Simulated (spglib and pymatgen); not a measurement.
Film: YSb, Fm-3m (No. 225), a = b = c = 6.2116 Å, α = β = γ = 90.00°.

Substrate: GaAs, F-43m (No. 216), a = b = c = 5.7502 Å, α = β = γ = 90.00°; face (001).

Question: Find a small coincidence cell for low-index faces of YSb on GaAs (001), and its misfit.

Answer: This is not unique; one that fits is lattice matching after Zur and McGill, cells up to 250 Å², about 3 % in length and 1 % in angle, strain as put on the film; geometry alone, chemistry at the interface ignored.

```
film face  film meshes  substrate meshes  area (Å²)  side 1 (Å)  side 2 (Å)  angle (°)  strain 1 (%)  strain 2 (%)
---------  -----------  ----------------  ---------  ----------  ----------  ---------  ------------  ------------
(001)                8                 9      148.8       12.20       12.20       90.0          -1.8          -1.8
(110)             none                 –          –           –           –          –             –             –
(111)             none                 –          –           –           –          –             –             –
(211)             none                 –          –           –           –          –             –             –
```

GaAs: The structure is the DFT-relaxed one (GGA, GGA+U or r2SCAN) of Materials Project entry mp-2534.

Structure: Materials Project mp-215, relaxed with DFT. By spglib and pymatgen, symprec 0.01 Å.
